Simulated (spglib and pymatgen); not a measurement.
```
Tl2CoF4
1.0
   -2.09394     2.09394     7.02482
    2.09394    -2.09394     7.02482
    2.09394     2.09394    -7.02482
Tl Co F
2 1 4
Direct
  0.35266   0.35266   0.00000
  0.64734   0.64734   0.00000
  0.00000   0.00000   0.00000
  0.14315   0.14315   0.00000
  0.85685   0.85685   0.00000
  0.50000   0.00000   0.50000
  0.00000   0.50000   0.50000
```

**Question.** Compute the reciprocal basis b1, b2, b3 (a_i·b_j = 2π δ_ij).

**Answer.** rows in 1/Å:
```
0.0000  1.5003  0.4472
1.5003  0.0000  0.4472
1.5003  1.5003  0.0000
```

Zone volume 2.013 Å⁻³.

**Question.** How many irreducible k-points remain of a Γ-centred 8×8×8 mesh, with time reversal?

**Answer.** 59 of 512.

**Question.** Give a standard band path and its points in this reciprocal basis.

**Answer.** This is not unique; one that fits is the path of Hinuma et al. (seekpath, lattice type tI2): Γ–X, X–P, P–N, N–Γ, Γ–M, M–S, S_0–Γ, X–R, G–M.

| point | k1 | k2 | k3 |
|---|---|---|---|
| Γ | 0.0000 | 0.0000 | 0.0000 |
| X | 0.0000 | 0.0000 | 0.5000 |
| P | 0.2500 | 0.2500 | 0.2500 |
| N | 0.0000 | 0.5000 | 0.0000 |
| M | 0.5000 | 0.5000 | -0.5000 |
| S | 0.2722 | 0.7278 | -0.2722 |
| S_0 | -0.2722 | 0.2722 | 0.2722 |
| R | -0.0444 | 0.0444 | 0.5000 |
| G | 0.5000 | 0.5000 | -0.0444 |

The structure is the DFT-relaxed one (GGA, GGA+U or r2SCAN) of Materials Project entry mp-1206757. By spglib and pymatgen, symprec 0.01 Å.
